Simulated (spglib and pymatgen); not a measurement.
Total pair distribution g(r) of the ideal crystal, all pairs weighted alike, broadened by a Gaussian of σ = 0.08 Å:

```tsv
r (Å)	g(r)
2.0	0.00
2.1	0.01
2.2	0.16
2.3	1.04
2.4	2.26
2.5	1.53
2.6	1.32
2.7	1.53
2.8	0.79
2.9	1.36
3.0	1.58
3.1	1.65
3.2	1.79
3.3	2.31
3.4	1.90
3.5	0.47
3.6	0.03
3.7	0.00
3.8	0.05
3.9	0.19
4.0	0.64
4.1	2.46
4.2	2.57
4.3	0.72
4.4	0.27
4.5	0.54
4.6	0.49
4.7	0.88
4.8	1.70
4.9	1.49
5.0	0.72
5.1	0.14
5.2	0.47
5.3	1.65
5.4	1.29
5.5	0.23
5.6	0.14
5.7	0.51
5.8	1.28
5.9	1.86
6.0	2.10
```

### Question
Pick the candidate that matches the pair distribution.
(A) GdCuSb2, P4/nmm, origin choice 1 (No. 129), a = b = 4.3035 Å, c = 9.9984 Å, α = β = γ = 90.00°
(B) GdCuPb, P6₃/mmc (No. 194), a = b = 4.5831 Å, c = 7.5942 Å, α = β = 90.00°, γ = 120.00°
(C) GdAl3Cu, I4mm (No. 107), a = b = 4.1476 Å, c = 10.5977 Å, α = β = γ = 90.00°
(D) GdAlNi4, Cmmm (No. 65), a = 4.9972 Å, b = 8.3902 Å, c = 3.9858 Å, α = β = γ = 90.00°

### Answer
C, GdAl3Cu, I4mm (No. 107), a = b = 4.1476 Å, c = 10.5977 Å, α = β = γ = 90.00°

Other candidates: GdCuSb2, DFT-relaxed, Materials Project mp-20502; GdAlNi4, DFT-relaxed, Materials Project mp-1224779; GdCuPb, DFT-relaxed, Materials Project mp-1018705.

Structure: Materials Project mp-1076933, relaxed with DFT. Worked out with spglib and pymatgen to 0.01 Å.
